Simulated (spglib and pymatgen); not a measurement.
The cell below is in an arbitrary setting: basis, origin, orientation and order of atoms are not standard.

```
Li3Cr2NiO6
1.0
   -1.35063     0.00000     5.74011
    1.35063    -2.94486    -5.74011
    5.09450     1.47243     5.74011
Cr Li Ni O
2 3 1 6
Direct
  0.10084   0.62951   0.56418
  0.77792   0.29803   0.90122
  0.61079   0.62779   0.56074
  0.26797   0.29975   0.90466
  0.93938   0.96377   0.23270
  0.43938   0.96377   0.23270
  0.17526   0.47203   0.24922
  0.04727   0.79067   0.88650
  0.70350   0.45551   0.21618
  0.50634   0.79688   0.89892
  0.37242   0.13066   0.56648
  0.83149   0.13687   0.57890
```

Problem. Reduce this cell to its standard setting and name the space group.

Solution. Monoclinic, point group 2/m, Pearson symbol mS24; the primitive cell holds 12 atoms. Sites, in one of the equivalent choices of origin:

Space group C2/m (No. 12); a = 12.890 Å, b = 2.945 Å, c = 5.897 Å, α = γ = 90.00°, β = 103.24°

```csv
atom,site,symmetry,x,y,z
Li,2a,2/m,0.0000,0.0000,0.0000
Li,4i,m,0.1640,0.5000,0.3354
Cr,4i,m,0.3343,0.0000,0.1728
Ni,2c,2/m,0.5000,0.5000,0.5000
O,4i,m,0.1669,0.0000,0.5999
O,4i,m,0.1731,0.0000,0.0652
O,4i,m,0.4917,0.0000,0.2559
```

Structure: Materials Project mp-756842, relaxed with DFT. (spglib and pymatgen; tolerance 0.01 Å.)
